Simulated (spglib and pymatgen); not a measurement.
Space group P-3m1 (No. 164); a = 4.3368 Å, b = 4.3368 Å, c = 7.2210 Å, α = 90.00°, β = 90.00°, γ = 120.00°

| atom | site | symmetry | x | y | z |
|---|---|---|---|---|---|
| Mg | 1a | -3m. | 0.0000 | 0.0000 | 0.0000 |
| Zn | 2d | 3m. | 0.6667 | 0.3333 | 0.3805 |
| Sb | 2d | 3m. | 0.3333 | 0.6667 | 0.2381 |

Q: Do the factor-group analysis of the Γ-point phonons.

A: Point group -3m, 5 atoms in the primitive cell, 15 modes. Γ = 2A1g + 2Eg + 3A2u + 3Eu. Acoustic: A2u + Eu. IR active: 2A2u + 2Eu. Raman active: 2A1g + 2Eg. Silent: none. (Labels as in phonopy's character tables, standard setting.)

Q: Which tensor components does the point group allow?

A: 
* **Point group**: -3m
* **Centre of inversion**: yes
* **Chiral (Sohncke) group**: no
* **Spontaneous polarisation**: forbidden
* **Dielectric tensor**: 2 independent; non-zero ε11, ε22, ε33
* **Piezoelectric tensor**: all zero
* **Elastic tensor**: 6 independent; non-zero C11, C12, C13, C14, C22, C23, C24, C33, C44, C55, C56, C66

(Cartesian frame: a along x, b in the xy plane; Voigt indices.)

Coordinates from mp-1210585 of the Materials Project (computed, not measured). Analysis: spglib and pymatgen, 0.01 Å.
